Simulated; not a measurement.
Input file for the program: R-B3LYP/def2-TZVPPD on PH3 (SMILES P) with ghost functions, monomers drawn apart or pushed together. Files ending in .json are basis or fitting sets from the Basis Set Exchange.

Input for the program:
```yaml
crystal:
  periodic: [false, false, false]
  atoms:
    - {symbol: P, position_ang: [-0.38500605, -0.42934556, 1.47399491]}
    - {symbol: H, position_ang: [-0.76486186, -0.48296761, 0.10541463]}
    - {symbol: H, position_ang: [-1.21144260, 0.68552373, 1.75428419]}
    - {symbol: H, position_ang: [0.76051400, 0.36303156, 1.22046976]}
basis:
  gaussian:
    orbitals: def2-TZVPPD.json
    ghost_atoms:
      - {symbol: C, position_ang: [1.80978934, -0.07223853, 4.89506995]}
      - {symbol: O, position_ang: [0.67476462, 0.74053611, 4.68658116]}
      - {symbol: C, position_ang: [-0.42303210, 0.34590983, 5.48104393]}
      - {symbol: H, position_ang: [1.60227168, -1.11868761, 4.63921987]}
      - {symbol: H, position_ang: [2.14665304, -0.02445191, 5.93850664]}
      - {symbol: H, position_ang: [2.60155639, 0.30195961, 4.24795772]}
      - {symbol: H, position_ang: [-0.73174886, -0.68149100, 5.25117421]}
      - {symbol: H, position_ang: [-1.24619660, 1.02310865, 5.25855785]}
      - {symbol: H, position_ang: [-0.18397643, 0.41110876, 6.55021853]}
hamiltonian:
  xc: {name: B3LYP}
scf: {lower_state_search: off}
```

It printed:

```
Functional definition: B3LYP
[...]
these checks for a lower state are left out or cut short: stability, starts, cluster_reference, orbital_swaps, neighbouring_geometries, increment
integrals: 0.25 GiB planned
1318 factors; their error is unknown
mean field: 1.40 GiB planned
mean field evaluation 1: about -9337.7886 eV, gradient 1.3e1 eV
mean field evaluation 2: about -9338.0694 eV, gradient 1.1e1 eV
mean field evaluation 4: about -9338.3366 eV, gradient 3.6e-1 eV
mean field evaluation 8: about -9338.3447 eV, gradient 3.2e-2 eV
mean field evaluation 16: about -9338.3447 eV, gradient 4.6e-7 eV
mean field -9338.34472110 eV, -343.1778387429 hartree, gradient 4.6e-7 eV, S^2 0.000000; 0 other end points of the search recorded, 0 dependent functions left out
reference -9338.34494435 eV, -343.1778469475 hartree; 9, 9 occupied and 306, 306 virtual orbitals, 1318 factors
Total energy: -9338.34494435 eV, -343.1778469475 hartree
Checks for a lower state left out: stability, starts, cluster_reference, orbital_swaps, neighbouring_geometries, increment
```

The calculation finished and met its thresholds.

Cost: very roughly 9 core-seconds.
